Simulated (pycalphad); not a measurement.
Computed with pycalphad from the COST 507 light-alloy database (1999), at 1 atm. The data set is of 1999 and partly superseded. Amounts are mole fractions of atoms.

Q: Give the equilibrium state of Sn-37.37Zn (wt.%) at 410 K.

A: hcp (Zn), fraction 0.518, with 99.98 Zn wt.%; bct (Sn), fraction 0.482, with 0.22 Zn wt.%.

Q: Give the equilibrium state of Sn-37.37Zn (wt.%) at 530 K.

A: 
```
T = 530.00 K, P = 101325 Pa, N = 1 mol of atoms
G = -27133 J/mol, H = 12416 J/mol, S = 74.62 J/(mol K)  (SER reference)
chemical potentials (J/mol): Sn -30561, Zn -23968
phase             fraction      x(Sn)      x(Zn)
LIQUID              0.6412     0.7481     0.2519
HCP_ZN              0.3588     0.0010     0.9990
```

HCP_ZN is hcp (Zn).
